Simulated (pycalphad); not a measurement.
An equivalent pycalphad script:

```python
from pycalphad import Database, equilibrium, calculate, variables as v
import numpy as np
db = Database('COST507.tdb')
comps = ['ZR', 'SN', 'VA']
phases = ['BCC_A2', 'BCT_A5', 'HCP_A3', 'LIQUID', 'OMEGA', 'SN2ZR', 'SN3ZR5', 'SNZR4']
eq = equilibrium(db, comps, phases, {v.X('SN'): 0.0385, v.T: np.arange(2000, 499, -25), v.P: 101325, v.N: 1}, output=['HM', 'SM'])
```

Source of the numbers: pycalphad with the COST 507 light-alloy database (1999); pressure 1 atm. These are 1990s assessments: newer ones move some temperatures and phases. Phase fractions are per mole of atoms.

Results at three of the temperatures:

```
T = 1300.00 K, P = 101325 Pa, N = 1 mol of atoms
G = -88285 J/mol, H = 29234 J/mol, S = 90.40 J/(mol K)  (SER reference)
chemical potentials (J/mol): Zr -78354, Sn -336296
phase             fraction      x(Zr)      x(Sn)
BCC_A2              1.0000     0.9615     0.0385
```

```
T = 1075.00 K, P = 101325 Pa, N = 1 mol of atoms
G = -69353 J/mol, H = 15551 J/mol, S = 78.98 J/(mol K)  (SER reference)
chemical potentials (J/mol): Zr -59363, Sn -318851
phase             fraction      x(Zr)      x(Sn)
HCP_A3              0.9374     0.9723     0.0277
SNZR4               0.0626     0.8000     0.2000
```

```
T = 875.00 K, P = 101325 Pa, N = 1 mol of atoms
G = -54357 J/mol, H = 7816 J/mol, S = 71.05 J/(mol K)  (SER reference)
chemical potentials (J/mol): Zr -44457, Sn -301591
phase             fraction      x(Zr)      x(Sn)
HCP_A3              0.8321     0.9941     0.0059
SNZR4               0.1679     0.8000     0.2000
```

Changes of the phase set, refined by bisection:

```
T (K)      phases above     phases below
------  ---------------  ---------------
1294.5           BCC_A2   BCC_A2 + SNZR4
1254.0   BCC_A2 + SNZR4  BCC_A2 + HCP_A3
1200.1  BCC_A2 + HCP_A3           HCP_A3
1139.8           HCP_A3   HCP_A3 + SNZR4
```

Database names, with the compositions (at.%) that they take in these runs: SNZR4: Zr 80 Sn 20. BCC_A2 is bcc; HCP_A3 is hcp.
